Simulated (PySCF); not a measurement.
Gas-phase reaction: 3 SiH2Cl = SiHCl + SiH2Cl2 + SiH3

Energies from PySCF (xtb for GFN2), thermal terms from the rigid-rotor harmonic-oscillator model, ideal gas at 1 bar. † marks an energy on the PBE0/def2-TZVP geometry and frequencies; other levels use their own. CCSD(T) freezes the core. 6-31G* has spherical d functions here. Open shells (unrestricted): SiH2Cl (multiplicity 2), SiH3 (multiplicity 2); the rest are closed-shell singlets. GFN2 has no spin-polarisation term. B3LYP is the form with VWN-RPA correlation. SiH2Cl, SiHCl: computed as isolated molecules; such fragments, hydroxides, amides, oligomers or adducts are transient or little studied in the gas. CCSD(T) isn't extrapolated to the basis-set limit.

```json
[
 {"level": "B3LYP/def2-TZVP†", "ΔH°(298 K), kJ": "-127"},
 {"level": "BLYP/def2-TZVP†", "ΔH°(298 K), kJ": "___"},
 {"level": "CCSD(T)/def2-SVP†", "ΔH°(298 K), kJ": "___"},
 {"level": "CCSD(T)/def2-TZVPP†", "ΔH°(298 K), kJ": "___"},
 {"level": "GFN2-xTB", "ΔH°(298 K), kJ": "-160"},
 {"level": "HF/6-31G*", "ΔH°(298 K), kJ": "-75"},
 {"level": "M06-2X/def2-TZVP†", "ΔH°(298 K), kJ": "___"},
 {"level": "PBE/def2-SVP", "ΔH°(298 K), kJ": "-118"},
 {"level": "PBE/def2-TZVP†", "ΔH°(298 K), kJ": "-115"},
 {"level": "LDA/def2-TZVP†", "ΔH°(298 K), kJ": "-131"}
]
```

### Question
Some entries are withheld; supply them.

### Answer

- BLYP/def2-TZVP†, ΔH°(298 K), kJ: -128
- CCSD(T)/def2-SVP†, ΔH°(298 K), kJ: -143
- CCSD(T)/def2-TZVPP†, ΔH°(298 K), kJ: -143
- M06-2X/def2-TZVP†, ΔH°(298 K), kJ: -129
